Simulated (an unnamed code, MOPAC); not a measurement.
Process, species as SMILES: FC(F)(F)CCl + 5 [H][H] (H2) -> 2 C (CH4) + Cl (HCl) + 3 F (HF)

Wanted: energy of full hydrogenation (enthalpy at 298 K), in kcal/mol. Terms: valence correlation only; no spin-orbit coupling; no dispersion term unless named; 6-31G* and kin with 6d, 5d where marked; non-relativistic. CBS marks a two-point X^-3 extrapolation of the correlation energy; Hartree-Fock from the larger set. The bracket is a focal-point correction in the basis named. First-principles rows: single points at B3LYP-D3(BJ) geometries (unnamed code), with unscaled harmonic terms from B3LYP/6-31G* (unnamed code) at its own minima. Semi-empirical rows: MOPAC heats of formation at their own minima for 298 K.

```csv
species,coefficient,"E at PBE/6-31G* (unnamed code), Eh","E at wB97M-V/def2-TZVPD (unnamed code), Eh","H(298 K) - E, kcal/mol","heat of formation at MNDO (MOPAC), kcal/mol"
FC(F)(F)CCl,-1,-836.56204,-837.21876,31.88,-166.54
[H][H] (H2),-5,-1.16195,-1.16077,8.44,0.72
C (CH4),+2,-40.44431,-40.49098,30.76,-11.96
Cl (HCl),+1,-460.58637,-460.79070,6.28,-15.26
F (HF),+3,-100.31985,-100.46200,7.76,-59.74
```

Coupled cluster (unnamed code) is a level with limits of its own, used here on species with T1 under 0.025 (0.045 for open shells) and stable references: RI-MP2/CBS(aug-cc-pV(T+d)Z,aug-cc-pV(Q+d)Z)+[CCSD(T)-MP2]/aug-cc-pV(T+d)Z. Value to compare with, RI-MP2/CBS(aug-cc-pV(T+d)Z,aug-cc-pV(Q+d)Z)+[CCSD(T)-MP2]/aug-cc-pV(T+d)Z (unnamed code): -74.1 kcal/mol. 1 Eh = 627.5095 kcal/mol.

**Question.** Compute it at each level from the table, and compare with RI-MP2/CBS(aug-cc-pV(T+d)Z,aug-cc-pV(Q+d)Z)+[CCSD(T)-MP2]/aug-cc-pV(T+d)Z (unnamed code).

**Answer.** 
- PBE/6-31G*: the sum of coefficient times E is -0.06275 Eh, or -39.38 kcal/mol; the thermal terms add 17.00. Result: -22.4 kcal/mol. Its difference against RI-MP2/CBS(aug-cc-pV(T+d)Z,aug-cc-pV(Q+d)Z)+[CCSD(T)-MP2]/aug-cc-pV(T+d)Z (unnamed code) is 51.7 kcal/mol.
- wB97M-V/def2-TZVPD: the sum of coefficient times E is -0.13605 Eh, or -85.37 kcal/mol; the thermal terms add 17.00. Result: -68.4 kcal/mol. Its difference against RI-MP2/CBS(aug-cc-pV(T+d)Z,aug-cc-pV(Q+d)Z)+[CCSD(T)-MP2]/aug-cc-pV(T+d)Z (unnamed code) is 5.7 kcal/mol.
- MNDO: the sum of coefficient times heat of formation is -55.46 kcal/mol; it needs no thermal term. Its difference against RI-MP2/CBS(aug-cc-pV(T+d)Z,aug-cc-pV(Q+d)Z)+[CCSD(T)-MP2]/aug-cc-pV(T+d)Z (unnamed code) is 18.6 kcal/mol.
